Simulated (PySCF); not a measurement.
BClH4O2SSi, SMILES OB(O)S[SiH2]Cl. Atoms are numbered in the order given.

```xyz
10

Si     1.2693    -0.6837     0.3680
Cl     1.8656     0.1428    -1.4476
S     -0.2614     0.4813     1.3373
B     -1.6747     0.1650     0.1825
O     -2.8710     0.8116     0.3419
O     -1.5069    -0.7266    -0.8376
H      0.8335    -2.0928     0.1246
H      2.4351    -0.6241     1.3071
H     -2.8739     1.4440     1.0811
H     -2.3029    -0.7893    -1.3975
```
Charge 0, spin multiplicity 1.

Geometry: PBE-D3(BJ)/def2-SVP. This is a generated structure with no PubChem entry under its InChIKey; it may be hypothetical. One conformer was computed; it need not be the lowest.

All values below come from PBE-D3(BJ)/def2-SVP (PySCF).

Frequencies are harmonic and unscaled.

```
mode  ν (cm⁻¹)  IR (km/mol)   moving atoms (share of kinetic energy)
----  --------  -----------  ---------------------------------------
1           33          3.4                  O 63 %, Cl 16 %, S 11 %
2           60          0.0                          O 44 %, Cl 34 %
3          128          3.2  Si 35 %, O 22 %, S 18 %, H 15 %, Cl 9 %
4          175          7.2         Cl 31 %, S 29 %, Si 20 %, O 13 %
5          314          1.1          O 52 %, Si 19 %, H 13 %, B 12 %
6          381         13.6                   O 49 %, S 31 %, H 17 %
7          437        164.9                            H 87 %, B 8 %
8          485         42.9          Si 36 %, S 35 %, Cl 17 %, H 8 %
9          492         17.5                   H 74 %, B 13 %, O 11 %
10         548         59.4                 H 42 %, Si 33 %, Cl 18 %
11         558         34.1         Si 34 %, H 33 %, S 16 %, Cl 10 %
12         575         57.0                   B 60 %, H 19 %, O 17 %
13         617         53.0           O 34 %, S 25 %, H 21 %, B 19 %
14         692          1.0                                   H 96 %
15         827        263.3                           H 90 %, Si 9 %
16         901        110.2                                   H 96 %
17         961        140.6                           H 65 %, O 32 %
18         976         92.1                           H 74 %, O 25 %
19        1249        459.1                   B 60 %, O 22 %, H 17 %
20        1433        214.8                           B 72 %, O 24 %
21        2190         86.0                                   H 98 %
22        2210         78.9                                   H 96 %
23        3725         77.1                                   H 94 %
24        3761         88.2                                   H 94 %
```
